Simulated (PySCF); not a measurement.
Gas-phase reaction: H3SiCCH + C2H2 (acetylene) ⇌ CH3SiH3 + 3 C

Method: PySCF energies (xtb for GFN2) plus ideal-gas RRHO corrections (1 bar). † marks an energy on the PBE0/def2-TZVP geometry and frequencies; other levels use their own. MP2 and CCSD(T) freeze the core. 6-31G* has spherical d functions here. Open shells (unrestricted): C (multiplicity 3); the rest are closed-shell singlets. GFN2 has no spin-polarisation term. Spin-orbit splitting is ignored; it lowers the true energy and changes the entropy of C. B3LYP is the form with VWN-RPA correlation. MP2 isn't extrapolated to the basis-set limit. CCSD(T) isn't extrapolated to the basis-set limit.

| level | ΔH°(298 K), kJ |
|---|---|
| B3LYP/def2-TZVP† | 1639 |
| CCSD(T)/def2-SVP† | 1571 |
| GFN2-xTB | … |
| HF/6-31G* | 1077 |
| M06-2X/def2-TZVP† | … |
| MP2/def2-TZVPP† | 1690 |
| PBE/def2-TZVP† | 1736 |
| PBE0/def2-SVP† | … |
| PBE0/def2-TZVP | … |
| ωB97M-V/def2-TZVP† | 1647 |
| ωB97X-V/def2-TZVP† | 1622 |

### Question
Some entries are withheld; supply them.

### Answer

- GFN2-xTB, ΔH°(298 K), kJ: 2279
- M06-2X/def2-TZVP†, ΔH°(298 K), kJ: 1658
- PBE0/def2-SVP†, ΔH°(298 K), kJ: 1667
- PBE0/def2-TZVP, ΔH°(298 K), kJ: 1659
